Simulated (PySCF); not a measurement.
Excitations are Tamm–Dancoff values on a coarser integration grid. The basis has no diffuse functions, so Rydberg states are missing or too high.

Cartesian coordinates (Å):
SMILES: O=C=CO
```xyz
6

O      2.1291    -0.1364     0.7656
C      1.0779     0.0145     0.2896
C     -0.1074     0.1915    -0.2638
O     -1.1465    -0.6853     0.0358
H     -0.2225     0.9410    -1.0390
H     -1.7503    -0.2364     0.6412
```
Charge 0, multiplicity 1.

Problem. What is the computed HOMO–LUMO gap, S1–T1 gap (TDA), T1 excitation (TDA), total energy, vertical ionisation energy (Delta-SCF), S1 oscillator strength, dipole moment and HOMO (PySCF 2.14.0 with r2SCAN-D4/def2-TZVP)?

Solution. 
| Property | Value |
|---|---|
| HOMO–LUMO gap | 3.24 eV |
| S1–T1 gap (TDA) | 0.59 eV |
| T1 excitation (TDA) | 2.69 eV |
| total energy | -227.7770 Ha |
| vertical ionisation energy (Delta-SCF) | 9.13 eV |
| S1 oscillator strength | 0.001 |
| dipole moment | 2.05 D |
| HOMO | -5.68 eV |
